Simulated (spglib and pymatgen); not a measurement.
Space group Pnma (No. 62); a = 13.2942 Å, b = 8.1317 Å, c = 7.1188 Å, α = β = γ = 90.00°

```tsv
atom	site	symmetry	x	y	z
Cd	4c	.m.	0.2605	0.2500	0.0057
Cd	4a	-1	0.0000	0.0000	0.0000
Cd	4c	.m.	0.0876	0.2500	0.5013
As	4c	.m.	0.0835	0.2500	0.1457
Cl	8d	1	0.1676	0.0196	0.6984
Cl	4c	.m.	0.0824	0.7500	0.3054
```

Question: What layers does a cut along (100) meet, and what is the surface unit cell?

Answer: Surface mesh 7.119 Å × 8.132 Å, angle 90.0°, area 57.89 Å². The stacking repeats (up to a lateral shift) every 13.294 Å. Layers (atoms within 0.1 Å grouped), per mesh:

```csv
layer,height (Å),atoms,formal charge,gap to next (Å)
1,0.00,Cd2,+4,1.12
2,1.12,Cl As Cd,-2,1.10
3,2.23,Cl2,-2,0.96
4,3.18,Cd,+2,0.28
5,3.46,Cd,+2,0.96
6,4.42,Cl2,-2,1.10
7,5.52,Cd As Cl,-2,1.12
8,6.65,Cd2,+4,1.12
9,7.77,Cl As Cd,-2,1.10
10,8.88,Cl2,-2,0.96
11,9.83,Cd,+2,0.28
12,10.11,Cd,+2,0.96
13,11.07,Cl2,-2,1.10
14,12.17,Cd As Cl,-2,1.12
```

With formal charges Cd +2, As -3, Cl -1: the layers are charged, but a repeat unit that starts at layer 7 has no dipole, Tasker type II (non-polar for that cut).

Coordinates from mp-27899 of the Materials Project (computed, not measured). (spglib and pymatgen; tolerance 0.01 Å.)
